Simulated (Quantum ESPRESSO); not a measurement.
# Magnetic state of CaFe2Si2 from several starts

A self-consistent run ends on one state, which hangs on the start. Several orders of CaFe2Si2 are started in Quantum ESPRESSO and their energies compared.

Method: PBE; plane waves with GBRV 1.5 PBE potentials, no spin-orbit coupling, in Quantum ESPRESSO 7.5.

**1. Starting point**

The structure is tetragonal, space group I4/mmm (No. 139). Conventional cell: a = 3.944 Å, b = 3.944 Å, c = 9.887 Å, α = 90.00°, β = 90.00°, γ = 90.00°. Nearest to Ca lie 10 Si at 3.08 to 3.63 Å and 8 Fe at 3.16 Å. Nearest to Fe lie 4 Si at 2.29 Å and 4 Fe at 2.79 Å and 4 Ca at 3.16 Å. Si has 4 Fe at 2.29 Å and 5 Si at 2.62 to 3.63 Å and 5 Ca at 3.08 to 3.63 Å nearest. Farther neighbours are not listed.

The cell comes from Materials Project 2023-11-01, a database of computed structures, and need not be the stable phase.

**2. Run 1, typed as ferro ++**

The signs are those of the starting moments on the seeded atoms, the atoms that are given a moment.

File pw.in:

```
&CONTROL
  calculation = 'scf'
  prefix = 'pwscf'
  outdir = './tmp'
  pseudo_dir = './pseudo'
  disk_io = 'nowf'
  tprnfor = .true.
  tstress = .true.
/
&SYSTEM
  ibrav = 0
  celldm(1) = 8
  nat = 5
  ntyp = 3
  ecutwfc = 40
  ecutrho = 280
  nbnd = 37
  occupations = 'smearing'
  smearing = 'gaussian'
  degauss = 0.00999582
  nspin = 2
  starting_magnetization(1) = 0
  starting_magnetization(2) = 0.175
  starting_magnetization(3) = 0
/
&ELECTRONS
  conv_thr = 1d-08
  electron_maxstep = 150
  mixing_beta = 0.3
/
ATOMIC_SPECIES
Ca     40.0780 ca_pbe_v1.uspp.F.UPF
Fe     55.8450 fe_pbe_v1.5.uspp.F.UPF
Si     28.0850 si_pbe_v1.uspp.F.UPF
CELL_PARAMETERS alat
  -0.4658085135212    0.4658085135212    1.1677697230111
   0.4658085135212   -0.4658085135212    1.1677697230111
   0.4658085135212    0.4658085135212   -1.1677697230111
ATOMIC_POSITIONS crystal
Ca      0.0000000000    0.0000000000    0.0000000000
Fe      0.7500000000    0.2500000000    0.5000000000
Fe      0.2500000000    0.7500000000    0.5000000000
Si      0.6325400000    0.6325400000    0.0000000000
Si      0.3674600000    0.3674600000    0.0000000000
K_POINTS automatic
10 10 10 0 0 0
```

Started as:

```
$ OMP_NUM_THREADS=1 mpirun -n 4 pw.x -nk 4 -in pw.in > pw.out
```

What it wrote:

```text
Program PWSCF v.7.5 starts

     Message from routine setup:
     using ibrav=0 with symmetry is DISCOURAGED, use correct ibrav instead

     K-points division:     npool     =       4
     Subspace diagonalization in iterative solution of the eigenvalue problem:

     G-vector sticks info
     --------------------
     sticks:   dense  smooth     PW     G-vecs:    dense   smooth      PW
     Sum        2189    1257    443                41037    17785    3735

     Using Slab Decomposition

     bravais-lattice index     =            0
     lattice parameter (alat)  =       8.0000  a.u.
     unit-cell volume          =     518.9219 (a.u.)^3
     number of atoms/cell      =            5
     number of atomic types    =            3
     number of electrons       =        50.00
     number of Kohn-Sham states=           37
     kinetic-energy cutoff     =      40.0000  Ry
     charge density cutoff     =     280.0000  Ry
     scf convergence threshold =      1.0E-08
     mixing beta               =       0.3000
     number of iterations used =            8  plain     mixing
     Exchange-correlation= SLA  PW   PBE  PBE
                           (   1   4   3   4   0   0   0)

     celldm(1)=   8.000000  celldm(2)=   0.000000  celldm(3)=   0.000000
     celldm(4)=   0.000000  celldm(5)=   0.000000  celldm(6)=   0.000000

     crystal axes: (cart. coord. in units of alat)
               a(1) = (  -0.465809   0.465809   1.167770 )
               a(2) = (   0.465809  -0.465809   1.167770 )
               a(3) = (   0.465809   0.465809  -1.167770 )

     reciprocal axes: (cart. coord. in units 2 pi/alat)
               b(1) = ( -0.000000  1.073402  0.428167 )
               b(2) = (  1.073402 -0.000000  0.428167 )
               b(3) = (  1.073402  1.073402  0.000000 )

     PseudoPot. # 1 for Ca read from file:
     ca_pbe_v1.uspp.F.UPF
     Pseudo is Ultrasoft + core correction, Zval = 10.0
     Generated by new atomic code, or converted to UPF format
     Using radial grid of  845 points,  6 beta functions with:
                l(1) =   0
                l(2) =   0
                l(3) =   1
                l(4) =   1
                l(5) =   2
                l(6) =   2
     Q(r) pseudized with  8 coefficients,  rinner =    1.500   1.500   1.500
                                                       1.500   1.500

     PseudoPot. # 2 for Fe read from file:
     fe_pbe_v1.5.uspp.F.UPF
     Pseudo is Ultrasoft + core correction, Zval = 16.0
     Generated by new atomic code, or converted to UPF format
     Using radial grid of  861 points,  6 beta functions with:
                l(1) =   0
                l(2) =   0
                l(3) =   1
                l(4) =   1
                l(5) =   2
                l(6) =   2
     Q(r) pseudized with  8 coefficients,  rinner =    1.000   1.000   1.000
                                                       1.000   1.000

     PseudoPot. # 3 for Si read from file:
     si_pbe_v1.uspp.F.UPF
     Pseudo is Ultrasoft + core correction, Zval =  4.0
     Generated by new atomic code, or converted to UPF format
     Using radial grid of  899 points,  6 beta functions with:
                l(1) =   0
                l(2) =   0
                l(3) =   1
                l(4) =   1
                l(5) =   2
                l(6) =   2
     Q(r) pseudized with  8 coefficients,  rinner =    0.900   0.900   0.900
                                                       0.900   0.900

     atomic species   valence    mass     pseudopotential
     Ca               10.00    40.07800     Ca( 1.00)
     Fe               16.00    55.84500     Fe( 1.00)
     Si                4.00    28.08500     Si( 1.00)

     Starting magnetic structure
     atomic species   magnetization
     Ca              0.000
     Fe              0.175
     Si              0.000

     16 Sym. Ops., with inversion, found

   Cartesian axes

     site n.     atom                  positions (alat units)
         1        Ca     tau(   1) = (   0.0000000   0.0000000   0.0000000  )
         2        Fe     tau(   2) = (   0.0000000   0.4658085   0.5838849  )
         3        Fe     tau(   3) = (   0.4658085   0.0000000   0.5838849  )
         4        Si     tau(   4) = (  -0.0000000   0.0000000   1.4773221  )
         5        Si     tau(   5) = (   0.0000000   0.0000000   0.8582173  )

     number of k points=   102  Gaussian smearing, width (Ry)=  0.0100

     Number of k-points >= 100: set verbosity='high' to print them.

     Dense  grid:    41037 G-vectors     FFT dimensions: (  60,  60,  60)

     Smooth grid:    17785 G-vectors     FFT dimensions: (  45,  45,  45)

     Check: negative core charge=   -0.000025
     Generating pointlists ...
     new r_m :   0.3002 (alat units)  2.4019 (a.u.) for type    1
     new r_m :   0.2230 (alat units)  1.7839 (a.u.) for type    2
     new r_m :   0.2230 (alat units)  1.7839 (a.u.) for type    3

     Initial potential from superposition of free atoms

     starting charge      47.9932, renormalised to      50.0000
     Starting wfcs are   44 randomized atomic wfcs

     Self-consistent Calculation

     iteration #  1     ecut=    40.00 Ry     beta= 0.30
     Davidson diagonalization with overlap
     ethr =  1.00E-02,  avg # of iterations =  3.7

     total energy              =    -594.70647089 Ry
     estimated scf accuracy    <       1.41641550 Ry

     total magnetization       =     3.51 Bohr mag/cell
     absolute magnetization    =     4.07 Bohr mag/cell

     iteration #  2     ecut=    40.00 Ry     beta= 0.30
     Davidson diagonalization with overlap
     ethr =  2.83E-03,  avg # of iterations =  2.0

     total energy              =    -594.70960748 Ry
     estimated scf accuracy    <       1.99107754 Ry

     total magnetization       =     1.99 Bohr mag/cell
     absolute magnetization    =     2.97 Bohr mag/cell

     iteration #  3     ecut=    40.00 Ry     beta= 0.30
     Davidson diagonalization with overlap
     ethr =  2.83E-03,  avg # of iterations =  1.1

     total energy              =    -594.91766167 Ry
     estimated scf accuracy    <       0.27449908 Ry

     total magnetization       =     3.27 Bohr mag/cell
     absolute magnetization    =     3.89 Bohr mag/cell

     [... further iterations left out ...]

     iteration # 13     ecut=    40.00 Ry     beta= 0.30
     Davidson diagonalization with overlap
     ethr =  9.18E-09,  avg # of iterations =  3.4

     total energy              =    -594.97351579 Ry
     estimated scf accuracy    <       0.00000176 Ry

     total magnetization       =     1.50 Bohr mag/cell
     absolute magnetization    =     1.87 Bohr mag/cell

     iteration # 14     ecut=    40.00 Ry     beta= 0.30
     Davidson diagonalization with overlap
     ethr =  3.52E-09,  avg # of iterations =  3.1

     total energy              =    -594.97352047 Ry
     estimated scf accuracy    <       0.00000031 Ry

     total magnetization       =     1.49 Bohr mag/cell
     absolute magnetization    =     1.85 Bohr mag/cell

     iteration # 15     ecut=    40.00 Ry     beta= 0.30
     Davidson diagonalization with overlap
     ethr =  6.28E-10,  avg # of iterations =  2.3

     total energy              =    -594.97352082 Ry
     estimated scf accuracy    <       0.00000004 Ry

     total magnetization       =     1.48 Bohr mag/cell
     absolute magnetization    =     1.85 Bohr mag/cell

     iteration # 16     ecut=    40.00 Ry     beta= 0.30
     Davidson diagonalization with overlap
     ethr =  8.88E-11,  avg # of iterations =  3.3

     Magnetic moment per site  (integrated on atomic sphere of radius R)
     atom   1 (R=0.300)  charge=  8.5644  magn= -0.0076
     atom   2 (R=0.223)  charge= 14.0782  magn=  0.7935
     atom   3 (R=0.223)  charge= 14.0782  magn=  0.7935
     atom   4 (R=0.223)  charge=  1.7452  magn= -0.0414
     atom   5 (R=0.223)  charge=  1.7452  magn= -0.0414

     End of self-consistent calculation

     Number of k-points >= 100: set verbosity='high' to print the bands.

     the Fermi energy is    11.6682 ev

!    total energy              =    -594.97352086 Ry
     estimated scf accuracy    <          7.2E-09 Ry
     smearing contrib. (-TS)   =      -0.00267195 Ry
     internal energy E=F+TS    =    -594.97084891 Ry

     The total energy is F=E-TS. E is the sum of the following terms:
     one-electron contribution =    -402.71797677 Ry
     hartree contribution      =     222.01051340 Ry
     xc contribution           =     -79.11647651 Ry
     ewald contribution        =    -335.14690903 Ry

     total magnetization       =     1.48 Bohr mag/cell
     absolute magnetization    =     1.85 Bohr mag/cell

     convergence has been achieved in  16 iterations

     Forces acting on atoms (cartesian axes, Ry/au):

     atom    1 type  1   force =    -0.00000000   -0.00000000    0.00000000
     atom    2 type  2   force =     0.00000000    0.00000000   -0.00000000
     atom    3 type  2   force =    -0.00000000   -0.00000000   -0.00000000
     atom    4 type  3   force =    -0.00000000   -0.00000000    0.00019310
     atom    5 type  3   force =    -0.00000000   -0.00000000   -0.00019310

     Total force =     0.000273     Total SCF correction =     0.000014

     Computing stress (Cartesian axis) and pressure

          total   stress  (Ry/bohr**3)                   (kbar)     P=       -2.12
  -0.00004796  -0.00000000  -0.00000000           -7.06       -0.00       -0.00
  -0.00000000  -0.00004796  -0.00000000           -0.00       -7.06       -0.00
  -0.00000000  -0.00000000   0.00005259           -0.00       -0.00        7.74

=------------------------------------------------------------------------------=
   JOB DONE.
=------------------------------------------------------------------------------=
```

Wall time 2.9 min (4 MPI ranks of Arm Neoverse V2, shared host); peak memory 0.78 GiB; 12 min of CPU time.

Spin moment in the atom's sphere by atom:

```
atom  spin moment in the atom's sphere (μB)
 Ca1                                 -0.008
 Fe2                                  0.793
 Fe3                                  0.793
 Si4                                 -0.041
 Si5                                 -0.041
```

Numbers from this step:

* smearing term TS: 0.03635 eV
* pressure: -0.2125 GPa
* magnetization: 1.485 μB
* absolute magnetization: 1.851 μB
* final state: ferromagnetic

(Part 1 of 2 ends here.)

[Logs and program files are shortened in this print: banners, set-up blocks, solver, clock and traceback lines can be left out without a mark of their own.]

[Logs are printed without paths, hosts, clocks, repeated set-up lines and the standing remarks that a program may print on its own settings, such as how far it seeks lower states.]

[Hosts, paths, dates, database ids (printed as entryN), source tags and the programs' standing remarks are cut or masked in the printed files.]

[Where a cell is said to come from a database of computed structures, the database is the Materials Project.]
